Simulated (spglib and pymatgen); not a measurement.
```cif
data_Ce8Se16Sn4
_chemical_formula_sum 'Ce8 Sn4 Se16'
_space_group_name_H-M_alt 'Pnma'
_space_group_IT_number 62
_space_group_name_Hall '-P 2ac 2n'
_cell_length_a 12.27405
_cell_length_b 4.29976
_cell_length_c 15.31692
_cell_angle_alpha 90.000
_cell_angle_beta 90.000
_cell_angle_gamma 90.000
loop_
_atom_site_label
_atom_site_type_symbol
_atom_site_symmetry_multiplicity
_atom_site_Wyckoff_symbol
_atom_site_fract_x
_atom_site_fract_y
_atom_site_fract_z
_atom_site_occupancy
Ce1 Ce 4 c 0.10386 0.25000 0.59604 1
Ce2 Ce 4 c 0.06213 0.25000 0.10289 1
Sn1 Sn 4 c 0.23647 0.25000 0.83813 1
Se1 Se 4 c 0.05710 0.25000 0.40962 1
Se2 Se 4 c 0.01772 0.25000 0.78798 1
Se3 Se 4 c 0.34180 0.25000 0.48846 1
Se4 Se 4 c 0.26606 0.25000 0.19621 1
```

Treat the ions as point charges Ce +3, Sn +2, Se -2: what are the Madelung potentials and the lattice sum per formula unit?

Ewald energy -151.70 eV per Ce2SnSe4 (-14637 kJ/mol). Potentials: Ce (4c at 0.104, 0.250, 0.596) -23.99 V, Ce (4c at 0.062, 0.250, 0.103) -21.67 V, Sn (4c) -17.50 V, Se (4c at 0.057, 0.250, 0.410) 15.21 V, Se (4c at 0.018, 0.250, 0.788) 15.67 V, Se (4c at 0.342, 0.250, 0.488) 18.97 V, Se (4c at 0.266, 0.250, 0.196) 15.87 V (zero of potential: the cell average). This is the point-charge term alone, without repulsion, polarisation or covalency.

The structure is the DFT-relaxed one (GGA, GGA+U or r2SCAN) of Materials Project entry mp-1006368. By spglib and pymatgen, symprec 0.01 Å.
